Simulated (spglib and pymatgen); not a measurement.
## Rb₂LiTmCl₆: one structure

Rb2LiTmCl6: cubic, a = 10.4100 Å, b = 10.4100 Å, c = 10.4100 Å, α = 90.00°, β = 90.00°, γ = 90.00°.

Question: Compute d for (1 2 -1) and (-2 -1 3) and their interplanar angle.

Answer: d(1 2 -1) = 4.250 Å, d(-2 -1 3) = 2.782 Å, angle between normals 139.8°; both lie in the zone [5 -1 3].

Question: Give the spacings of the planes (2 -1 3) and (1 -2 1) and the angle between them.

Answer: d(2 -1 3) = 2.782 Å, d(1 -2 1) = 4.250 Å, angle between normals 40.2°; both lie in the zone [5 1 -3].

Question: Compute d for (-1 2 2) and (2 -2 3) and their interplanar angle.

Answer: d(-1 2 2) = 3.470 Å, d(2 -2 3) = 2.525 Å, angle between normals 90.0°; both lie in the zone [10 7 -2].

Coordinates from mp-1113971 of the Materials Project (computed, not measured). Worked out with spglib and pymatgen to 0.01 Å.
